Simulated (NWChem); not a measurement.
C2H4Cl2Si; SMILES Cl/C=C\[SiH2]Cl

```xyz
9

Cl     0.4095    -2.5706     0.0000
C     -1.0450    -1.6314     0.0000
C     -1.0373    -0.2977     0.0000
Si     0.5288     0.7238     0.0000
Cl    -0.0350     2.7203     0.0000
H     -1.9465    -2.2511     0.0000
H     -2.0131     0.2013     0.0000
H      1.3427     0.4731    -1.2209
H      1.3427     0.4731     1.2209
```
Atoms are numbered in this order, from 1.

Computed with NWChem. Medium grid unless said otherwise, to which SCAN and Minnesota functionals are sensitive. Geometry: optimised at PBE0/def2-SVP. Total energies of different functionals are on different scales.

```csv
level,energy (Ha),highest occupied level (eV),orbital gap (eV),dipole (D)
PBE/def2-TZVP,-1287.9740,-6.76,4.66,1.66
B3LYP/def2-TZVP,-1288.6593,-7.68,6.32,1.67
BLYP/def2-TZVP,-1288.5588,-6.59,4.66,1.65
r2SCAN/def2-TZVP,-1288.4720,-7.00,5.05,1.70
Hartree-Fock/def2-TZVP,-1286.0933,-10.44,12.96,1.77
TPSSh/def2-TZVP,-1288.6641,-7.27,5.69,1.68
```
